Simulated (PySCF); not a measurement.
Series: H2E=E'H2. Isolated molecules, 0 K electronic values unless said otherwise. One relaxed conformer stands for each flexible species; it need not be the lowest. Strings in code marks are SMILES.

The numbers are results of CAM-B3LYP-D3(BJ)/def2-TZVP run with PySCF, not measurements. 

```csv
species,HOMO (eV),HOMO–LUMO gap (eV),S1 oscillator strength
`C=[SiH2]`,-7.85,7.72,0.360
`[GeH2]=[CH2]`,(withheld),(withheld),0.373
`[SiH2]=[SiH2]`,-7.10,6.30,0.000
`BN`,-10.15,(withheld),0.000
`[AlH2][NH2]`,-9.02,(withheld),(withheld)
`[NH2][GaH2]`,-8.84,9.00,(withheld)
`C=[NH2+]`,-19.70,12.46,0.000
`[SnH2]=[CH2]`,-7.29,6.66,0.292
```

### Question
Complete the blanks.

### Answer

- `[GeH2]=[CH2]`, HOMO (eV): -7.71
- `[GeH2]=[CH2]`, HOMO–LUMO gap (eV): 7.53
- `BN`, HOMO–LUMO gap (eV): 11.42
- `[AlH2][NH2]`, HOMO–LUMO gap (eV): 9.30
- `[AlH2][NH2]`, S1 oscillator strength: 0.000
- `[NH2][GaH2]`, S1 oscillator strength: 0.000
